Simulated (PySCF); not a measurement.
Gas-phase reaction: 2 SiF₃NH₂ + SiH₄ = H₂SiNH + 2 SiHF₃ + NH₃

Energies from PySCF (xtb for GFN2), thermal terms from the rigid-rotor harmonic-oscillator model, ideal gas at 1 bar. † marks an energy on the PBE0/def2-TZVP geometry and frequencies; other levels use their own. MP2 and CCSD(T) freeze the core. All species are closed-shell singlets. SiF₃NH₂, H₂SiNH: computed as isolated molecules; such fragments, hydroxides, amides, oligomers or adducts are transient or little studied in the gas. MP2 isn't extrapolated to the basis-set limit. CCSD(T) isn't extrapolated to the basis-set limit. Warning, large T1 diagnostic: H₂SiNH (CCSD(T)/def2-SVP†).

```
level              ΔH°(298 K), kJ
-----------------  --------------
CCSD(T)/def2-SVP†             313
GFN2-xTB                      120
HF/def2-TZVP†                 349
MP2/def2-TZVPP†               [?]
PBE0/def2-QZVP†               [?]
```

Question: What belongs in the gaps?

Answer: 
- MP2/def2-TZVPP†, ΔH°(298 K), kJ: 313
- PBE0/def2-QZVP†, ΔH°(298 K), kJ: 323
